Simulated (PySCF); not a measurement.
C5H9O (SMILES [CH2]CCC(C)=O), doublet, geometry from GFN2-xTB. Base run: PySCF with SVWN5/6-31G.

Here is a job for PySCF.
```python
from pyscf import gto, scf, dft

mol = gto.M(
    atom='''
C     2.64543748   -0.54977576   -0.15717176
C     1.32187780   -0.05305792   -0.53840797
C     0.30776423   -0.21962833    0.64276578
C    -1.03059009    0.32933299    0.21264321
C    -1.97303878   -0.69254551   -0.37020000
O    -1.30379412    1.50048409    0.30066287
H     3.30631639    0.06327695    0.42450348
H     2.89674422   -1.58530958   -0.28357437
H     0.93332272   -0.60373684   -1.39805257
H     1.35635955    1.01146063   -0.78073310
H     0.23658143   -1.27376742    0.90788636
H     0.68066251    0.35149472    1.49316681
H    -2.83030453   -0.20216272   -0.82332323
H    -1.45897857   -1.30205914   -1.10951311
H    -2.31905440   -1.34902235    0.42656111
''',
    basis='6-31g',
    spin=1,
    verbose=4,
)

mf = dft.UKS(mol)
mf.xc = 'lda,vwn'
mf.kernel()
mf.analyze()
```

Each row names what was changed in the base input (with any setting that the change needs).

| change | ΔE vs base (eV) | <S^2> | SCF cycles | dipole (D) |
|---|---|---|---|---|
| base | 0.00 | 0.752 | 14 | 2.78 |
| charge = 1; multiplicity = 3; reference = restricted open-shell | … | … | 23 | - |
| reference = restricted open-shell | 0.02 | 0.750 | 15 | 2.78 |
| charge = 0; multiplicity = 4 | 4.05 | 3.754 | 11 | 2.02 |
| charge = 1; multiplicity = 3 | … | … | 12 | - |
| charge = 0; multiplicity = 6 | 13.39 | 8.753 | 17 | 1.32 |
| charge = 2; multiplicity = 2 | 22.20 | 0.753 | 14 | - |
| charge = -1; multiplicity = 1 | 0.33 | 0.000 | 16 | - |
| charge = 1; multiplicity = 1 | 7.63 | 0.000 | 17 | - |
| charge = 0; multiplicity = 4; reference = restricted open-shell | 4.08 | 3.750 | 11 | 2.02 |
| charge = 0; multiplicity = 6; reference = restricted open-shell | 13.43 | 8.750 | 20 | 1.32 |

**Question.** Complete the blanks.

**Answer.** 
- charge = 1; multiplicity = 3; reference = restricted open-shell, ΔE vs base (eV): 9.16
- charge = 1; multiplicity = 3; reference = restricted open-shell, <S^2>: 2.000
- charge = 1; multiplicity = 3, ΔE vs base (eV): 9.13
- charge = 1; multiplicity = 3, <S^2>: 2.005

Open shells are given as the SCF converged; they aren't shown to be the lowest states, and a large step between rows can be another state.

All states are at the same geometry, so the differences are vertical. Another spin state of an ion may lie lower. Anions depend strongly on diffuse functions, and one that lies above the neutral species isn't bound at this level. A row whose <S^2> is well above S(S+1) is a mixture of spin states.
